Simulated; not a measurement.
# One base run on Ag3AuS2 (P1, 6 atoms in the cell) and variants with one or two settings moved

```xyz
6
Lattice="4.6955 0.0000 0.0000 0.7588 4.7692 0.0000 0.5056 0.0698 5.7710" Properties=species:S:1:pos:R:3 pbc="T T T"
Ag     4.2684     2.5999     0.2513
Ag     2.9380     4.7171     1.5493
Ag     0.5751     1.3963     3.4772
S      0.0921     0.0549     0.1361
S      3.1050     2.1353     2.5754
Au     2.3502     3.5525     4.2742
```

Base run A: HSE06, default PAW files made with PBE run with an electronic-structure code, self-consistent single point.

Its settings: basis.ecutwfc = 420 eV; kpoints.mp_grid.grid = 3 3 2; hamiltonian.xc = hse06; hamiltonian.pseudopotentials = {kind: paw} (the program's default PAW files); scf.occupations.method = gaussian; scf.occupations.width = 0.01 eV.

The starting cell comes from a database of computed structures (which also holds hypothetical and non-ambient phases and stackings), without a prior relaxation at this level. Its lattice was rescaled by a random factor within 2.5 % of one. Spin-orbit coupling is off. The program's pressure includes its estimate of the finite-basis (Pulay) stress. Another mesh or the band path of this cell gives a smaller gap, so this value is not converged in the mesh.

ΔF is the free energy per atom less that of run A. A dash stands where there is no value to compare (another energy zero or no entropy term, no result, no spin, no clean gap, or a mesh too coarse for one). Absolute energies have different zeros for different potentials, functionals, Hubbard and dispersion terms and are not compared across them.

Runs:
- B: hamiltonian.xc: hse06 → pbesol [PBEsol]
- C: hamiltonian.xc: hse06 → pbe0 [PBE0]
- D: kpoints.mp_grid.grid: 3 3 2 → 2 2 2
- E: kpoints.mp_grid.grid: 3 3 2 → 4 3 3
- F: scf.convergence.dr2_threshold: default (1e-07 eV) → 1e-12 eV
- G: scf.self_checks: default → high
- H: scf.mixing.algorithm: default (the program chose MSR1) → anderson; scf.mixing.ndim: default → 20
- I: scf.exx.singularity: default → none

```
run  ΔF (meV/atom)  pressure (GPa)  largest force (eV/Å)  gap on the mesh (eV)  k-points
---  -------------  --------------  --------------------  --------------------  --------
A             0.00            0.60                 0.143                 1.497        10
B                –           -3.28                 0.160                 0.557        10
C                –            0.55                 0.146                 2.175        10
D             51.1            1.25                 0.151                 1.297         8
E             -3.6            0.56                 0.154                 1.413        19
F             0.00            0.60                 0.143                 1.497        10
G             0.00            0.60                 0.143                 1.497        10
H             0.00            0.60                 0.143                 1.497        10
I                –            0.47                 0.142                 1.499        10
```

Run B against A: The pressure goes from 0.60 to -3.28 GPa, the largest force goes from 0.143 to 0.160 eV/Å and the gap on the mesh goes from 1.497 to 0.557 eV.

Run C against A: The pressure hardly changes (0.60 to 0.55 GPa), the largest force hardly changes (0.143 to 0.146 eV/Å) and the gap on the mesh goes from 1.497 to 2.175 eV.

Run E against A: The free energy goes down by 3.6 meV/atom, the pressure moves little (0.60 to 0.56 GPa), the largest force goes from 0.143 to 0.154 eV/Å and the gap on the mesh goes from 1.497 to 1.413 eV.

Keys are those of the program.
